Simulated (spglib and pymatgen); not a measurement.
**V$_{2}$InC in P6₃/mmc**

Space group P6₃/mmc (No. 194); a = b = 3.011 Å, c = 13.531 Å, α = β = 90.00°, γ = 120.00°

```json
[
 {"atom": "V", "site": "4f", "symmetry": "3m.", "x": "0.3333", "y": "0.6667", "z": "0.0779"},
 {"atom": "In", "site": "2d", "symmetry": "-6m2", "x": "0.6667", "y": "0.3333", "z": "0.2500"},
 {"atom": "C", "site": "2a", "symmetry": "-3m.", "x": "0.0000", "y": "0.0000", "z": "0.0000"}
]
```

### Question
What layers does a cut along (001) meet, and what is the surface unit cell?

### Answer
Surface mesh 3.011 Å × 3.011 Å, angle 120.0°, area 7.85 Å². The stacking repeats (up to a lateral shift) every 13.531 Å. Layers (atoms within 0.1 Å grouped), per mesh:

```tsv
layer	height (Å)	atoms	gap to next (Å)
1	0.00	In	2.33
2	2.33	V	1.05
3	3.38	C	1.05
4	4.44	V	2.33
5	6.77	In	2.33
6	9.09	V	1.05
7	10.15	C	1.05
8	11.20	V	2.33
```

Structure: Materials Project mp-20983, relaxed with DFT. Analysis: spglib and pymatgen, 0.01 Å.
